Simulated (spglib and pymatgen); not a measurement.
The cell below is in an arbitrary setting: basis, origin, orientation and order of atoms are not standard.

```yaml
crystal:
  lattice:
    - [1.94066, -5.82200, 5.93167]
    - [0.00000, 0.00000, 11.86334]
    - [-1.94066, 1.94066, 5.93167]
  atoms:
    - { symbol: Cu, position: [0.56152, 0.83305, 0.49187] }
    - { symbol: Gd, position: [0.56152, 0.18311, 0.49187] }
    - { symbol: Gd, position: [0.56152, 0.48299, 0.49187] }
    - { symbol: O, position: [0.06152, 0.58305, 0.99187] }
    - { symbol: O, position: [0.06152, 0.83305, 0.99187] }
    - { symbol: O, position: [0.06152, 0.33305, 0.99187] }
    - { symbol: O, position: [0.06152, 0.08305, 0.99187] }
```

### Question
Find the space group, the conventional cell and the occupied Wyckoff positions.

### Answer
Tetragonal, point group 4/mmm, Pearson symbol tI14; the primitive cell holds 7 atoms. Sites, in one of the equivalent choices of origin:

Space group I4/mmm (No. 139); a = b = 3.8813 Å, c = 11.8633 Å, α = β = γ = 90.00°

| atom | site | symmetry | x | y | z |
|---|---|---|---|---|---|
| Gd | 4e | 4mm | 0.0000 | 0.0000 | 0.3501 |
| Cu | 2a | 4/mmm | 0.0000 | 0.0000 | 0.0000 |
| O | 4c | mmm. | 0.0000 | 0.5000 | 0.0000 |
| O | 4d | -4m2 | 0.0000 | 0.5000 | 0.2500 |

Structure: Materials Project mp-4860, relaxed with DFT. Worked out with spglib and pymatgen to 0.01 Å.
